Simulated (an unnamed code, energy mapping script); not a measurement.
**LuVN2: energy mapping under PBE+U with a computed U**

Wanted: the magnetic order of LuVN2, its couplings and an estimate of its ordering temperature, by PBE+U with a computed U.

Method: PBE with U on V d by linear response, ortho-atomic projectors; plane waves, U on orthogonalised atomic orbitals unless named otherwise, collinear spin, no spin–orbit coupling, in the unnamed code.

## (1) The starting structure

The structure is orthorhombic, space group Amm2 (No. 38). Conventional cell: a = 4.285 Å, b = 4.834 Å, c = 5.808 Å, α = 90.00°, β = 90.00°, γ = 90.00°. Nearest to Lu lie 4 N at 2.32 Å. Nearest to V lie 4 N at 1.98 to 2.05 Å. Nearest to N lie 1 N at 1.39 Å and 2 V at 1.98 to 2.05 Å and 2 Lu at 2.32 Å. invented: LuFeC2 (Amm2) with N for C, V for Fe. Farther neighbours and most contacts between anions are not listed.

Coordinates:

```cif
data_structure
_symmetry_space_group_name_H-M 'P 1'
_symmetry_Int_Tables_number 1
_cell_length_a 4.2847
_cell_length_b 3.7780
_cell_length_c 3.7780
_cell_angle_alpha 79.544
_cell_angle_beta 90.000
_cell_angle_gamma 90.000
_cell_volume 60.14
loop_
_atom_site_label
_atom_site_type_symbol
_atom_site_fract_x
_atom_site_fract_y
_atom_site_fract_z
_atom_site_occupancy
Lu1 Lu 0.00000 0.85254 0.85254 1
V2 V 0.50000 0.42233 0.42233 1
N3 N 0.50000 0.89913 0.61100 1
N4 N 0.50000 0.61100 0.89913 1
```

This cell was built for the study (invented: LuFeC2 (Amm2) with N for C, V for Fe), not taken from an experiment; the compound need not form in this structure.

The cell was relaxed beforehand in the unnamed code under PBE with U = 3.2 eV on V d, ortho-atomic projectors, from parallel moments.

With a computed U no number in the result is fitted to experiment, though U carries the errors of its own one-shot run.

## (2) U by linear response

A small shift of the shell's potential moves charge, once with all else frozen (χ₀) and once with the crystal screening it (χ); U is the difference of their inverses, taken as matrices. The response is summed over a mesh of wavevectors, so that a shifted site feels less of its own images.

Contents of input.yaml:

```yaml
crystal:
  lattice:
    - [0.0, 4.833870914, 0.0]
    - [-4.284673931, 2.416935457, -2.90375702]
    - [-4.284673931, 2.416935457, 2.90375702]
  atoms:
    - { symbol: Lu, position: [0.5, 0.647462405, 0.352537595] }
    - { symbol: Lu, position: [0.0, 0.147462405, 0.852537595] }
    - { symbol: V, position: [0.75, 0.827672824, 0.672327176], spin: 2.0 }
    - { symbol: V, position: [0.25, 0.327672824, 0.172327176], spin: -2.0 }
    - { symbol: "N", position: [0.894062674, 0.49493247, 0.00506753] }
    - { symbol: "N", position: [0.394062674, 0.99493247, 0.50506753] }
    - { symbol: "N", position: [0.605937326, 0.49493247, 0.00506753] }
    - { symbol: "N", position: [0.105937326, 0.99493247, 0.50506753] }
magnetization:
  spin_polarized: true
kpoints:
  mp_grid: { grid: [4, 4, 4] }
hamiltonian:
  xc: pbe
  hubbard:
    sites: [{ species: V, l: d, u_eff: linear-response }]
    projectors: ortho-atomic
    lr: { qmesh: [2, 2, 2], qmesh_shift: [0.5, 0.5, 0.5] }
scf:
  occupations: { method: fermi_dirac, width: 0.05 }
output:
  eigenvalues: true
```

The run is started by

```bash
dft run input.yaml --threads 4 --pin off --max-ram 8192MiB --backend cpu --events-out ev --progress --plain --runs-dir out
```

Numbers of over 12 decimals in the logs are rounded to 6 here.

The program printed:

```text
Engine: dft, aarch64-unknown-linux-gnu
Pseudopotentials: kind: paw
Pseudopotential: Lu, paw, valence charge 25, recommended cutoff 420 eV (normal), Lu.paw
Pseudopotential: V, paw, valence charge 13, recommended cutoff 420 eV (normal), V.paw
Pseudopotential: N, paw, valence charge 5, recommended cutoff 420 eV (normal), N.paw
Functional definition: PBE
  parameter kappa = 0.804
  parameter beta = 0.066725
  exchange = pbe_x(kappa = kappa, mu = beta*pi^2/3)
  correlation = pbe_c(beta = beta)
davidson cushion auto → off  (block headroom 12 ≥ Hubbard manifold empty extent 7; pin scf.eigensolver.cushion to override)
LR-U cycle 1: input U_eff = [0.000, 0.000] eV
Crystal: 8 atoms, lattice volume = 120.283 Å³
Basis set: ecut = 420 eV, 2355 PW (Γ)
Bands: 60, of which v1, the nominal top of the filled ones, is band 48 counted from 1 (47 counted from 0)
Symmetry: 4 space group operations
Space group: Imm2 (ITA 44), of the structure as read, at distance tolerance 4.9e-5 Å
Magnetic group: BNS 44.234 (UNI 332), of the structure as read, at distance tolerance 4.9e-5 Å
k-points: 18 of 64 (time reversal used)
Non-local potential: Lu, projectors of the file, l = 0: 3, l = 1: 2, l = 2: 2, l = 3: 3
Non-local potential: V, projectors of the file, l = 0: 3, l = 1: 2, l = 2: 3, l = 3: 1
Non-local potential: N, projectors of the file, l = 0: 2, l = 1: 2, l = 2: 1
PAW form: soft (Blöchl's): semilocal exchange-correlation on the pseudo side does not see the compensation charge
PAW one-centre angular grid: Lu, 590 points (default); XC on 64 Gauss nodes
PAW one-centre angular grid: V, 590 points (default); XC on 64 Gauss nodes
PAW one-centre angular grid: N, 110 points (default); XC on 64 Gauss nodes
Initial density: superposition of atomic densities (chi_scale 0.1, normalization cell, long waves kept (reshape's long-wave potential 0.01 eV rms))
Starting moments: Σ|m| = 4 μB on 2 of 8 sites
Starting magnetic order: antiferromagnet; a translation exchanges its spin sublattices: spin-degenerate at every k-point
Initial wavefunctions: pseudopotential atomic-orbital guess
Functional: x = pbe(κ = 0.804, μ = 0.219515), c = pbe(β = 0.066725)
iter 1 solved again at ethr=6.82e-3 eV; its pass at ethr=1.00e-1 eV (dr2=6.55e0 eV) is discarded
SCF iter   1: F=—  HF=-36829.871536 eV  |F-HF|=—  |Δ(HF+E_count)|=         —  Δρ=4.67e-2 (↑4.67e-2 ↓4.67e-2)  dr2=6.48e0  dr2_m=1.15e0  M=0.000 μB ∫|m|=3.015 μB  β_m=0.30  ethr=6.82e-3  ⟨swp⟩=3.8  Hψ=5192  notcnv=0
preconditioner: auto → Kerker (q_TF=auto, 2.628 Å⁻¹)  [metal: Δε(μ)=0.034 eV  Ē_g=12.465 eV  σ=0.050 eV  W_gap=0.17  n_scr=38 (ndim 8)  ℏωp=29.5 eV  f_vac=0.000  D(μ)=7.35/eV (n_scr^D=60)]
spin=Collinear: Kerker preconditioning applied to the charge; magnetization (m = ρ↑ − ρ↓) channel mixes plain (no charge-response kernel on spin).
SCF iter   2: F=—  HF=-36829.122480 eV  |F-HF|=—  |Δ(HF+E_count)|=   7.49e-1  Δρ=3.29e-2 (↑3.29e-2 ↓3.29e-2)  dr2=3.29e0  dr2_m=5.76e-1  M=0.000 μB ∫|m|=3.053 μB  β_m=0.30  ethr=6.75e-3  ⟨swp⟩=3.7  Hψ=2218  notcnv=0  defer=1
SCF iter   3: F=—  HF=-36828.429786 eV  |F-HF|=—  |Δ(HF+E_count)|=   6.93e-1  Δρ=1.87e-2 (↑1.87e-2 ↓1.87e-2)  dr2=5.00e-1  dr2_m=2.90e-1  M=0.000 μB ∫|m|=3.119 μB  β_m=0.30  ethr=3.43e-3  ⟨swp⟩=6.1  Hψ=2933  notcnv=0  defer=7
SCF iter   4: F=—  HF=-36828.436327 eV  |F-HF|=—  |Δ(HF+E_count)|=   6.54e-3  Δρ=1.38e-2 (↑1.38e-2 ↓1.38e-2)  dr2=3.11e-1  dr2_m=1.62e-1  M=0.000 μB ∫|m|=3.102 μB  β_m=0.30  ethr=5.21e-4  ⟨swp⟩=3.6  Hψ=2471  notcnv=0  defer=5
SCF iter   5: F=—  HF=-36828.470698 eV  |F-HF|=—  |Δ(HF+E_count)|=   3.44e-2  Δρ=1.09e-2 (↑1.09e-2 ↓1.09e-2)  dr2=1.15e-1  dr2_m=1.02e-1  M=0.000 μB ∫|m|=3.069 μB  β_m=0.30  ethr=3.24e-4  ⟨swp⟩=5.3  Hψ=3209  notcnv=0  defer=6
[...]
NSCF: frozen V_eff on 80 k-points
DFPT response loops at q = (0.25, 0.25, 0.25) (fractional): mixed as the last ones told, above
NSCF: frozen V_eff on 80 k-points
DFPT response loops at q = (0.25, -0.25, -0.25) (fractional): mixed as the last ones told, above
LR-U cycle 1: largest |computed − input| of the U and V asked for = 5.5450 eV
LR-U result after 1 cycle(s), on the 2×2×2 q mesh at shift [0.5, 0.5, 0.5]:
  orbit [2]: n₀ = 3.8029, χ₀ = -1.8140 eV⁻¹, χ = -0.1641 eV⁻¹, U = 5.545 eV, projected Ū = 5.545 eV over the magnetic orbit of site 2 (written back: yes)
  orbit [3]: n₀ = 3.8029, χ₀ = -1.8140 eV⁻¹, χ = -0.1641 eV⁻¹, U = 5.545 eV, projected Ū = 5.545 eV over the magnetic orbit of site 2 (written back: yes)
  q = [0.2500, 0.2500, 0.2500], weight 0.2500: sites [2] shifted on 40 pairs of k-points with 60 bands, 11 passes, the loops' stops and last bands leave some 6.8e-5 eV⁻¹ in χ
  q = [0.2500, 0.2500, -0.2500], weight 0.5000: sites [2] shifted on 64 pairs of k-points with 60 bands, 13 passes, the loops' stops and last bands leave some 7.2e-5 eV⁻¹ in χ
  q = [0.2500, -0.2500, -0.2500], weight 0.2500: sites [2] shifted on 40 pairs of k-points with 60 bands, 11 passes, the loops' stops and last bands leave some 7.3e-5 eV⁻¹ in χ
[...]
spin=Collinear: Kerker preconditioning applied to the charge; magnetization (m = ρ↑ − ρ↓) channel mixes plain (no charge-response kernel on spin).
[...]
spin-set hold released at iteration 19 (site moments' squared step at or under half its running peak, from the soft ceiling on): the magnetisation degrees of freedom join the quasi-Newton model from the next iteration; the mixer history was flushed
[...]
SCF 2 converged in 27 iterations: F = -36820.036165 eV  dr2 = 6.70e-8
Symmetry: 2 space group operations
k-points: 24 of 64 (time reversal used)
[...]
Starting moments: Σ|m| = 4 μB on 2 of 8 sites; this step starts from the density that it was given
[...]
the translation (0.5, 0.5, 0.5) carries every atom to within crystal.symmetry.tolerance of an atom of its element with the starting moment reversed, but both spin channels are solved: the run starts from a saved state that isn't shown to keep it, or this solve from the single point that its walk made first
[...]
spin=Collinear: Kerker preconditioning applied to the charge; magnetization (m = ρ↑ − ρ↓) channel mixes plain (no charge-response kernel on spin).
[...]
SCF converged after 27 iterations
Magnetization: 0.0000 μB (48.0000 up, 48.0000 down)
Absolute magnetization: 5.6081 μB (∫|ρ↑−ρ↓|, with the PAW one-centre terms)
Spin contamination: 2.6338 ħ² per cell (⟨S²⟩ above its minimum at these occupations)
Per-site moments (μB) at R_I (Å): [(5.770898997114592e-17, 0.958117), (-6.262689635012889e-17, 0.958117), (1.792128, 0.815025), (-1.792128, 0.815025), (-0.00376098, 0.574514), (0.00376098, 0.574514), (-0.00376098, 0.574514), (0.00376098, 0.574514)]
Free energy (F): -36820.036165 eV
Harris-Foulkes:  -36820.036165 eV  (|F-HF|=1.12e-8)
Internal energy: -36820.022408 eV  (E = F + TS)
E sigma→0 (E₀):  -36820.029287 eV
Entropy (-TS):   -0.013757 eV (-1.720 meV/atom)
Fermi energy:    13.240155 eV
--- Per-component energies (eV) ---
  E_band       = -415.045448
  E_kinetic    = 2037.045792
  E_local      = -17288.893559  (includes V_loc(G=0)·N_el)
  E_nonlocal   = 1250.867794
  E_hartree    = 7257.566782
  E_xc         = -936.467319
  E_vxc        = -1151.230622  (∫ρ·V_xc dr)
  E_hubbard    = 6.448082  (on-site DFT+U / exact-exchange correction)
  E_vhub       = -7.010939  (the Hubbard potential's part of the band-sum identity)
  E_paw        = -17486.700818  (= ΣΔE_a)
  E_vpaw       = 229.042790  (= ΣTr[D̂ρ^β])
  E_aug_tail   = 0.000997  (compensation charges beyond the density's cutoff)
  E_ewald      = -11659.890160
  E_smearing   = -0.013757  (= −TS)
  E_closure    = -0.000000  (closes the sum)
  Σ components = -36820.036165   (vs F -36820.036165, Δ=0.00e0)
--- Band table (eV; the first three rows and the last of 36) ---
  k-point 0 ↑: bands = [... 44 lower, 10.8901, 11.1973, 12.1540, 12.9262, 13.6011, 14.1213, 14.5183, 15.0477, ... 8 higher]
  k-point 1 ↑: bands = [... 44 lower, 10.8739, 11.2532, 12.0636, 12.7801, 13.6602, 14.2458, 14.6612, 14.6731, ... 8 higher]
  k-point 2 ↑: bands = [... 44 lower, 10.7955, 11.3368, 11.7874, 12.6971, 13.7896, 14.0366, 14.6988, 15.0167, ... 8 higher]
  k-point 17 ↓: bands = [... 44 lower, 11.1336, 11.2131, 11.3349, 13.0350, 13.2730, 13.8233, 14.9797, 15.0566, ... 8 higher]
Occupation matrices written to <dir>
```

Wall time 5 min (4 threads of Arm Neoverse V1, shared host); peak memory 1.9 GiB; 20 min of CPU time.

Site by site:

```
site  electrons  χ₀ (1/eV)  χ (1/eV)  U (eV)
  V3      3.803     -1.814   -0.1641    5.55
  V4      3.803     -1.814   -0.1641    5.55
```

For V3 the on-site elements alone give 1/χ₀ − 1/χ = 5.54 eV, the inverses of the full matrices 5.55 eV, and the program reports 5.55 eV. The state, moments and gap printed next belong to the closing SCF at this U.

The mean over each element's sites is typed into the runs below, where the first set of runs used U = 3.2 eV on V d, ortho-atomic projectors.

## (3) One set of occupation matrices for all orders

A corrected shell can settle in several orbital fillings. One parallel run, with an occupation width a fifth wider than the orders use, therefore is to supply the occupation matrices. All orders start from them.

Contents of input.yaml:

```yaml
crystal:
  lattice:
    - [4.284673931, 0.0, 0.0]
    - [0.0, 2.416935457, 2.90375702]
    - [0.0, -2.416935457, 2.90375702]
  atoms:
    - { symbol: Lu, position: [0.0, 0.852537595, 0.852537595] }
    - { symbol: V, position: [0.5, 0.422327176, 0.422327176], spin: 2.0 }
    - { symbol: "N", position: [0.5, 0.899130204, 0.611004856] }
    - { symbol: "N", position: [0.5, 0.611004856, 0.899130204] }
magnetization:
  spin_polarized: true
kpoints:
  mp_grid: { grid: [9, 10, 10] }
hamiltonian:
  xc: pbe
  hubbard:
    sites: [{ species: V, l: d, u_eff: 5.55 }]
    projectors: ortho-atomic
scf:
  occupations: { method: fermi_dirac, width: 0.06 }
output:
  eigenvalues: true
```

The program printed:

```text
[...]
Crystal: 4 atoms, lattice volume = 60.141 Å³
Basis set: ecut = 420 eV, 1179 PW (Γ)
Bands: 30, of which v1, the nominal top of the filled ones, is band 24 counted from 1 (23 counted from 0)
Symmetry: 4 space group operations
[...]
k-points: 155 of 900 (time reversal used)
[...]
Starting moments: Σ|m| = 2 μB on 1 of 4 sites
[...]
SCF iter   1: F=—  HF=-18409.773014 eV  |F-HF|=—  |Δ(HF+E_count)|=         —  Δρ=3.81e-2 (↑3.81e-2 ↓3.73e-2)  dr2=3.53e0  dr2_m=1.14e-1  M=1.978 μB ∫|m|=2.490 μB  β_m=1.00  ethr=3.10e-3  ⟨swp⟩=5.2  Hψ=43410  notcnv=0
[...]
SCF iter  30: F=-18410.028467 eV  HF=-18410.028467 eV  |F-HF|=5.63e-9  |Δ(HF+E_count)|=   5.12e-8  Δρ=5.55e-6 (↑5.55e-6 ↓1.12e-6)  dr2=2.61e-8  dr2_m=3.63e-9  M=2.065 μB ∫|m|=2.976 μB  ethr=1.98e-10  ⟨swp⟩=2.2  Hψ=31011  notcnv=0
SCF 1 converged in 30 iterations: F = -18410.028467 eV  dr2 = 2.61e-8
[...]
Symmetry: 2 space group operations
k-points: 251 of 900 (time reversal used)
[...]
an SCF along what the orbitals of the run's state read of its open shells (or to have them read: on a GPU, or by another smearing), with 2 of the crystal's symmetry operations given up (251 k-points in place of 155), reached no lower state that the run goes on to. This is no proof of a minimum
SCF converged after 30 iterations
Magnetization: 2.0654 μB (25.0327 up, 22.9673 down)
Absolute magnetization: 2.9793 μB (∫|ρ↑−ρ↓|, with the PAW one-centre terms)
[...]
Per-site moments (μB) at R_I (Å): [(-0.034346, 0.958117), (1.803193, 0.815025), (-0.074988, 0.574514), (-0.074988, 0.574514)]
Free energy (F): -18410.028467 eV
[...]
Internal energy: -18410.018978 eV  (E = F + TS)
E sigma→0 (E₀):  -18410.023722 eV
Entropy (-TS):   -0.009489 eV (-2.372 meV/atom)
Fermi energy:    12.930886 eV
[...]
--- Band table (eV; the first three rows and the last of 310) ---
  k-point 0 ↑: bands = [... 20 lower, 9.1657, 9.2434, 9.8199, 10.4839, 12.1030, 14.2214, 14.5892, 15.7956, ... 2 higher]
  k-point 1 ↑: bands = [... 20 lower, 9.2056, 9.3129, 9.8191, 10.4625, 12.0654, 14.1632, 14.5990, 15.6182, ... 2 higher]
  k-point 2 ↑: bands = [... 20 lower, 9.2902, 9.5059, 9.8189, 10.3901, 11.9813, 14.0014, 14.5983, 15.5343, ... 2 higher]
  k-point 154 ↓: bands = [... 20 lower, 11.0308, 11.6403, 12.1671, 14.5091, 14.8218, 15.6715, 16.4041, 17.3970, ... 2 higher]
Occupation matrices written to <dir>
```

Elapsed: 2.3 min, on 4 threads; peak memory 2.7 GiB.

Numbers from this step:

| Property | Result |
| --- | --- |
| final state | ferromagnetic |
| electrons in the corrected shells | 3.641 e |
| largest moment | 1.803 μB |

## (4) Parallel start in cell A (8 atoms)

Each cell gets its own parallel run on the same mesh, so that most of the mesh error cancels in the differences.

Contents of input.yaml:

```yaml
crystal:
  lattice:
    - [0.0, 4.833870914, 0.0]
    - [-4.284673931, 2.416935457, -2.90375702]
    - [-4.284673931, 2.416935457, 2.90375702]
  atoms:
    - { symbol: Lu, position: [0.5, 0.647462405, 0.352537595] }
    - { symbol: Lu, position: [0.0, 0.147462405, 0.852537595] }
    - { symbol: V, position: [0.75, 0.827672824, 0.672327176], spin: 2.0 }
    - { symbol: V, position: [0.25, 0.327672824, 0.172327176], spin: 2.0 }
    - { symbol: "N", position: [0.894062674, 0.49493247, 0.00506753] }
    - { symbol: "N", position: [0.394062674, 0.99493247, 0.50506753] }
    - { symbol: "N", position: [0.605937326, 0.49493247, 0.00506753] }
    - { symbol: "N", position: [0.105937326, 0.99493247, 0.50506753] }
magnetization:
  spin_polarized: true
kpoints:
  mp_grid: { grid: [9, 9, 9] }
hamiltonian:
  xc: pbe
  hubbard:
    sites:
      - { species: V, l: d, u_eff: 5.55 }
      - { site: 2, l: d, u_eff: 5.55, starting_ns: [{ spin: up, occupation_matrix: v2_major }, { spin: down, occupation_matrix: v2_minor }] }
      - { site: 3, l: d, u_eff: 5.55, starting_ns: [{ spin: up, occupation_matrix: v2_major }, { spin: down, occupation_matrix: v2_minor }] }
    projectors: ortho-atomic
    occupation_matrices:
      v2_major:
        matrix:
          - [0.326, 0.0, 0.0, -0.26, 0.0]
          - [0.0, 0.961, 0.0, 0.0, 0.0]
          - [0.0, 0.0, 0.338, 0.0, 0.0]
          - [-0.26, 0.0, 0.0, 0.56, 0.0]
          - [0.0, 0.0, 0.0, 0.0, 0.906]
      v2_minor:
        matrix:
          - [0.104, 0.0, 0.0, 0.019, 0.0]
          - [0.0, 0.037, 0.0, 0.0, 0.0]
          - [0.0, 0.0, 0.22, 0.0, 0.0]
          - [0.019, 0.0, 0.0, 0.127, 0.0]
          - [0.0, 0.0, 0.0, 0.0, 0.062]
scf:
  occupations: { method: fermi_dirac, width: 0.05 }
output:
  eigenvalues: true
```

The program printed:

```text
[...]
Crystal: 8 atoms, lattice volume = 120.283 Å³
Basis set: ecut = 420 eV, 2355 PW (Γ)
Bands: 60, of which v1, the nominal top of the filled ones, is band 48 counted from 1 (47 counted from 0)
Symmetry: 8 space group operations
[...]
k-points: 125 of 729 (time reversal used)
[...]
Starting moments: Σ|m| = 4 μB on 2 of 8 sites
[...]
SCF iter   1: F=—  HF=-36821.057099 eV  |F-HF|=—  |Δ(HF+E_count)|=         —  Δρ=5.19e-2 (↑5.19e-2 ↓3.53e-2)  dr2=5.35e0  dr2_m=7.33e-1  M=4.060 μB ∫|m|=5.394 μB  β_m=1.00  ethr=3.10e-3  ⟨swp⟩=6.6  Hψ=63681  notcnv=0  defer=16
[...]
SCF iter  18: F=-36820.055537 eV  HF=-36820.055537 eV  |F-HF|=3.30e-8  |Δ(HF+E_count)|=   1.04e-6  Δρ=3.77e-6 (↑3.77e-6 ↓2.99e-6)  dr2=3.63e-8  dr2_m=3.92e-9  M=4.110 μB ∫|m|=5.958 μB  ethr=1.04e-10  ⟨swp⟩=15.9  Hψ=89466  notcnv=0
SCF 1 converged in 18 iterations: F = -36820.055537 eV  dr2 = 3.63e-8
[...]
SCF converged after 18 iterations
Magnetization: 4.1102 μB (50.0551 up, 45.9449 down)
Absolute magnetization: 5.9638 μB (∫|ρ↑−ρ↓|, with the PAW one-centre terms)
[...]
Per-site moments (μB) at R_I (Å): [(-0.035209, 0.958117), (-0.035209, 0.958117), (1.801595, 0.815025), (1.801595, 0.815025), (-0.075363, 0.574514), (-0.075363, 0.574514), (-0.075363, 0.574514), (-0.075363, 0.574514)]
Free energy (F): -36820.055537 eV
[...]
Internal energy: -36820.042447 eV  (E = F + TS)
E sigma→0 (E₀):  -36820.048992 eV
Entropy (-TS):   -0.013090 eV (-1.636 meV/atom)
Fermi energy:    12.917320 eV
[...]
--- Specified on-site occupations, and those of the state reported ---
  electrons in the specified blocks: 7.2820 specified, 7.2806 found
  site 2 (l=d) ↑: largest change of an orbital's occupation 0.0032; electrons 3.0910 specified, 3.0895 found; spectral distance 0.0028
[...]
site 3 (l=d) ↓: largest change of an orbital's occupation 0.0012; electrons 0.5500 specified, 0.5508 found; spectral distance 0.0010
[...]
--- Band table (eV; the first three rows and the last of 250) ---
  k-point 0 ↑: bands = [... 44 lower, 10.1229, 10.4836, 10.9647, 11.9259, 12.0999, 12.1390, 13.9154, 13.9848, ... 8 higher]
  k-point 1 ↑: bands = [... 44 lower, 10.1502, 10.4940, 10.9529, 11.6636, 12.1584, 12.4222, 13.8151, 14.0605, ... 8 higher]
  k-point 2 ↑: bands = [... 44 lower, 10.2112, 10.5327, 10.9180, 11.3444, 12.3096, 12.7828, 13.5766, 14.0414, ... 8 higher]
  k-point 124 ↓: bands = [... 44 lower, 12.0122, 12.6189, 14.2678, 14.6135, 15.2420, 15.4182, 15.4448, 15.4495, ... 8 higher]
Occupation matrices written to <dir>
```

The job ended after 1.9 min (4 threads; peak memory 1.6 GiB; 7.6 min of CPU time).

Spin moment in the sphere by atom:

```
atom  spin moment in the sphere (μB)
 Lu1                           -0.04
 Lu2                           -0.04
  V3                            1.80
  V4                            1.80
  N5                           -0.08
  N6                           -0.08
  N7                           -0.08
  N8                           -0.08
```

The run ends ferromagnetic.

[end of part 1 of 3]

[Logs and program files are shortened in this print: banners, set-up blocks, solver, clock and traceback lines can be left out without a mark of their own.]

[Logs are printed without paths, hosts, clocks, repeated set-up lines and the standing remarks that a program may print on its own settings, such as how far it seeks lower states.]

[Hosts, paths, dates, database ids (printed as entryN), source tags and the programs' standing remarks are cut or masked in the printed files.]

[Where a cell is said to come from a database of computed structures, the database is the Materials Project.]
